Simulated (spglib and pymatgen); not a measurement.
Simulated powder pattern, Cu Kα1, λ = 1.54056 Å (kinematic, ideal powder, no thermal factors, no anomalous dispersion; the 14 strongest lines at most, above 1 %, up to 2θ = 90°):

```tsv
2θ (°)	I/Imax (%)
14.49	35
15.26	52
25.24	24
30.80	16
31.13	57
33.13	29
34.19	51
35.19	100
38.91	11
45.58	32
49.40	12
51.82	21
55.94	12
67.56	14
```

Question: Pick the candidate that matches the pattern.
A. K3NaFeCl6, R-3c, hexagonal axes (No. 167), a = b = 12.2140 Å, c = 13.8749 Å, α = β = 90.00°, γ = 120.00°
B. K3NaFeCl6, R-3m, hexagonal axes (No. 166), a = b = 12.8610 Å, c = 6.9352 Å, α = β = 90.00°, γ = 120.00°
C. K3NaMnCl6, R-3c, hexagonal axes (No. 167), a = b = 12.1880 Å, c = 14.0672 Å, α = β = 90.00°, γ = 120.00°

Answer: A, K3NaFeCl6, R-3c, hexagonal axes (No. 167), a = b = 12.2140 Å, c = 13.8749 Å, α = β = 90.00°, γ = 120.00°

Other candidates: K3NaFeCl6, DFT-relaxed, Materials Project mp-752477; K3NaMnCl6, DFT-relaxed, Materials Project mp-1191678.

Coordinates from mp-23125 of the Materials Project (computed, not measured). Worked out with spglib and pymatgen to 0.01 Å.
